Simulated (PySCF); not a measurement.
Gas-phase reaction: 2 TaF5 + 2 FO = 2 TaOF3 + 3 F2

Method: PySCF energies plus ideal-gas RRHO corrections (1 bar). † marks an energy on the PBE0/def2-TZVP geometry and frequencies. MP2 freezes the core. Open shells (unrestricted): FO (multiplicity 2, electronic degeneracy 4); the rest are closed-shell singlets. Spin-orbit splitting is ignored; it lowers the true energy and changes the entropy of FO. Ta: scalar-relativistic def2 core potential, no spin-orbit coupling. TaOF3: computed as isolated molecules; such fragments, hydroxides, amides, oligomers or adducts are transient or little studied in the gas. MP2 isn't extrapolated to the basis-set limit; its ΔH°(298 K) is 657.7 kJ in def2-SVP and 640.0 kJ in def2-TZVPP. The harmonic model lacks anharmonicity and excited electronic states, which grow with temperature; levels with a mode under 35 cm⁻¹ are left out. Soft modes under 120 cm⁻¹ make the harmonic entropy rough for TaF5.

ΔH° and ΔS° at 298 K: HF/def2-TZVP† 1012 kJ, 125 J/K; M06-2X/def2-TZVP† 745 kJ, 125 J/K; MP2/def2-SVP† 658 kJ, 125 J/K; PBE/def2-TZVP† 684 kJ, 125 J/K; PBE0/def2-SVP† 776 kJ, 125 J/K.

### Question
With the heat capacities included, give log10 K (1 bar) at 500, 1000, 1200, 1400, 1600 K from HF/def2-TZVP†, M06-2X/def2-TZVP†, MP2/def2-SVP†, PBE/def2-TZVP†, PBE0/def2-SVP†.

### Answer
```tsv
T (K)	HF/def2-TZVP†	M06-2X/def2-TZVP†	MP2/def2-SVP†	PBE/def2-TZVP†	PBE0/def2-SVP†
500	-99.3	-71.4	-62.3	-65.1	-74.7
1000	-46.7	-32.8	-28.2	-29.6	-34.4
1200	-38.0	-26.4	-22.6	-23.7	-27.7
1400	-31.8	-21.8	-18.6	-19.6	-23.0
1600	-27.1	-18.4	-15.6	-16.4	-19.5
```
